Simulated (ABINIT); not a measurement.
**ABINIT run on BaHfS3 (P1, 20 atoms in the cell): self-consistent single point**

Method of the run: LDA (PW92), norm-conserving pseudopotentials (PseudoDojo nc-sr-04 LDA standard) (plane waves; ABINIT).

Input:

```
# BaHfS3, PseudoDojo nc-sr-04 LDA standard
pp_dirpath "./"
pseudos "Ba.upf, Hf.upf, S.upf"
acell 3*1.0
rprim
        16.6362795272    0.0000000000    0.0000000000
         0.0000000000    7.3387891995    0.0000000000
         0.0000000000    0.0000000000   27.4294502880
natom 20
ntypat 3
znucl 56 72 16
typat 1 1 1 1 2 2 2 2 3 3 3 3 3 3 3 3 3 3 3 3
xred
         0.0558040000    0.7501740000    0.1764120000
         0.9365770000    0.2273400000    0.8229670000
         0.4355020000    0.2572390000    0.6780790000
         0.5613050000    0.7584310000    0.3241360000
         0.1668480000    0.2553910000    0.4378000000
         0.8393420000    0.7442160000    0.5549250000
         0.3381100000    0.7397260000    0.9449550000
         0.6600440000    0.2584790000    0.0558370000
         0.3236420000    0.7595900000    0.5027420000
         0.6799670000    0.2432880000    0.4898980000
         0.1784050000    0.2401510000    0.0038070000
         0.8281770000    0.7487120000    0.9921640000
         0.0174830000    0.2445450000    0.6013430000
         0.9850020000    0.7474990000    0.3991490000
         0.4763180000    0.7534980000    0.1102190000
         0.5275850000    0.2495620000    0.8993960000
         0.2802530000    0.2588920000    0.2918820000
         0.7114650000    0.7515700000    0.7089010000
         0.2175170000    0.7459880000    0.7927210000
         0.7806520000    0.2657080000    0.2126690000
ecut 29
occopt 1
nband 84
kptopt 1
ngkpt 2 4 1
nshiftk 1
shiftk 0 0 0
nstep 100
tolvrs 1.0e-12
prtwf 0
prtden 0
```

Output (repeated stretches shortened):

```
 Symmetries : space group P1 (#  1); Bravais aP (primitive triclinic)

 -outvars: echo values of preprocessed input variables --------
            acell      1.0000000000E+00  1.0000000000E+00  1.0000000000E+00 Bohr
             ecut      2.90000000E+01 Hartree
              ixc       -1012
         kptrlatt        2    0    0      0    4    0      0    0    1
          kptrlen      2.74294503E+01
            natom          20
            nband          84
            ngfft          90      36     135
             nkpt           6
            nstep         100
             nsym           1
           ntypat           3
            rprim      1.6636279527E+01  0.0000000000E+00  0.0000000000E+00
                       0.0000000000E+00  7.3387891995E+00  0.0000000000E+00
                       0.0000000000E+00  0.0000000000E+00  2.7429450288E+01
          spgroup           1
           tolvrs      1.00000000E-12
            typat      1  1  1  1  2  2  2  2  3  3  3  3  3  3  3  3  3  3  3  3
             xred      5.5804000000E-02  7.5017400000E-01  1.7641200000E-01
                       9.3657700000E-01  2.2734000000E-01  8.2296700000E-01
                       4.3550200000E-01  2.5723900000E-01  6.7807900000E-01
                       5.6130500000E-01  7.5843100000E-01  3.2413600000E-01
   [... 16 lines left out ...]
            znucl       56.00000   72.00000   16.00000

== DATASET  1 ==================================================================

 Real(R)+Recip(G) space primitive vectors, cartesian coordinates (Bohr,Bohr^-1):
 R(1)= 16.6362795  0.0000000  0.0000000  G(1)=  0.0601096  0.0000000  0.0000000
 R(2)=  0.0000000  7.3387892  0.0000000  G(2)=  0.0000000  0.1362623  0.0000000
 R(3)=  0.0000000  0.0000000 27.4294503  G(3)=  0.0000000  0.0000000  0.0364572
 Unit cell volume ucvol=  3.3488657E+03 bohr^3
 Angles (23,13,12)=  9.00000000E+01  9.00000000E+01  9.00000000E+01 degrees

 getcut: wavevector=  0.0000  0.0000  0.0000  ngfft=  90  36 135
         ecut(hartree)=     29.000   => boxcut(ratio)=   2.01523

12 -1012 3 -1 1916                            pspcod,pspxc,lmax,lloc,mmax
     nproj     2     2     2     2

12 -1012 3 -1 1618                            pspcod,pspxc,lmax,lloc,mmax
     nproj     2     2     2     2

12 -1012 2 -1 1132                            pspcod,pspxc,lmax,lloc,mmax
     nproj     2     2     2     0

   4.47430449E+04                                ecore*ucvol(ha*bohr**3)

_setup2: Arith. and geom. avg. npw (full set) are   24989.625   24989.587

--- !BeginCycle
solver: {iscf: 7, nstep: 100, nline: 4, wfoptalg: 0, }
tolerances: {tolvrs: 1.00E-12, }
...

     iter   Etot(hartree)      deltaE(h)  residm     vres2
 ETOT  1  -471.45513733080    -4.715E+02 5.810E-02 3.207E+03
 ETOT  2  -471.95256169929    -4.974E-01 1.295E-02 1.405E+03
 ETOT  3  -472.17910776079    -2.265E-01 3.365E-03 7.677E+01
 ETOT  4  -472.18298368574    -3.876E-03 1.910E-03 2.359E+01
 ETOT  5  -472.18362207613    -6.384E-04 1.627E-03 6.052E+00
 ETOT  6  -472.18368491404    -6.284E-05 3.020E-03 3.222E+00
   [... 15 lines left out ...]
 ETOT 22  -472.18373648105     3.297E-12 1.078E-05 2.306E-10
 ETOT 23  -472.18373648106    -1.029E-11 9.033E-06 1.735E-11
 ETOT 24  -472.18373648106     2.274E-13 7.753E-06 4.413E-12
 ETOT 25  -472.18373648106    -2.274E-12 6.900E-06 1.361E-12
 ETOT 26  -472.18373648106     4.320E-12 6.152E-06 2.850E-13

 At SCF step   26       vres2   =  2.85E-13 < tolvrs=  1.00E-12 =>converged.

 Cartesian components of stress tensor (hartree/bohr^3)
  sigma(1 1)=  1.77327487E-04  sigma(3 2)=  2.35156064E-06
  sigma(2 2)=  1.86707962E-04  sigma(3 1)= -1.12869870E-06
  sigma(3 3)=  2.01673830E-04  sigma(2 1)=  5.86988427E-06

 ----iterations are completed or convergence reached----

 reduced coordinates (array xred) for   20 atoms
       0.055804000000      0.750174000000      0.176412000000
       0.936577000000      0.227340000000      0.822967000000
       0.435502000000      0.257239000000      0.678079000000
   [... 17 lines left out ...]
 cartesian forces (eV/Angstrom) at end:
    1      0.01779099741307     0.05751618361027     0.03909089488965
    2     -0.08980283864694     0.20227679648247    -0.10741778669658
    3      0.03492189273356    -0.06880266661326    -0.22118337488905
   [... 17 lines left out ...]
 frms,max,avg= 3.0208316E-01 9.9555582E-01   2.010E-08 -1.728E-09 -8.514E-11 e/A
 length scales=  1.000000000000  1.000000000000  1.000000000000 bohr
              =  0.529177208590  0.529177208590  0.529177208590 angstroms
 Fermi (or HOMO) energy (hartree) =   0.19572   Average Vxc (hartree)=  -0.37087
 Eigenvalues (hartree) for nkpt=   6  k points:
 kpt#   1, nband= 84, wtk=  0.12500, kpt=  0.0000  0.0000  0.0000 (reduced coord)
  -2.10189   -2.09989   -2.09219   -2.08632   -0.94904   -0.94776   -0.94583   -0.94574
  -0.94431   -0.94401   -0.93992   -0.93730   -0.93641   -0.93503   -0.93336   -0.93168
  -0.79544   -0.79188   -0.79109   -0.78825   -0.28671   -0.27953   -0.27472   -0.27305
  -0.27117   -0.26884   -0.25931   -0.25141   -0.24818   -0.24130   -0.23873   -0.23852
  -0.23526   -0.23397   -0.23172   -0.23032   -0.22328   -0.21808   -0.21570   -0.21342
  -0.20945   -0.19737   -0.18613   -0.18344    0.03435    0.04024    0.04950    0.05309
   0.06058    0.06714    0.06871    0.07641    0.08157    0.08585    0.08782    0.09010
   0.09076    0.09324    0.09500    0.10146    0.11044    0.11899    0.12127    0.12292
   0.12851    0.13141    0.13754    0.14153    0.14481    0.14580    0.15190    0.15336
   0.15711    0.16182    0.16707    0.17034    0.18032    0.18316    0.18472    0.19572
   0.21930    0.23397    0.25118    0.25880
 prteigrs : prtvol=0 or 1, do not print more k-points.

--- !EnergyTerms
comment             : Components of total free energy in Hartree
kinetic             :  1.29837098125353E+02
hartree             :  8.03068393988290E+01
xc                  : -1.20894365596077E+02
Ewald energy        : -3.29103738436246E+02
psp_core            :  1.33606568570030E+01
local_psp           : -2.90147920980349E+02
non_local_psp       :  4.44576941504322E+01
total_energy        : -4.72183736481055E+02
total_energy_eV     : -1.28487729058351E+04
band_energy         : -4.92543703875824E+01
...

-Cartesian components of stress tensor (GPa)         [Pressure= -5.5479E+00 GPa]
- sigma(1 1)=  5.21715392E+00  sigma(3 2)=  6.91852910E-02
- sigma(2 2)=  5.49313696E+00  sigma(3 1)= -3.32074566E-02
- sigma(3 3)=  5.93344792E+00  sigma(2 1)=  1.72697929E-01

 Calculation completed.
```

The run converged in 26 iterations.

The starting cell comes from a database of computed structures (which also holds hypothetical and non-ambient phases and stackings), without a prior relaxation at this level. Its atoms were displaced at random from the sites of space group no. 62. With a pressure of about -6 GPa the cell is away from its equilibrium volume at this level. Forces in this geometry exceed 1 eV/Å.

Cost on one core of a shared machine: roughly 30 min.
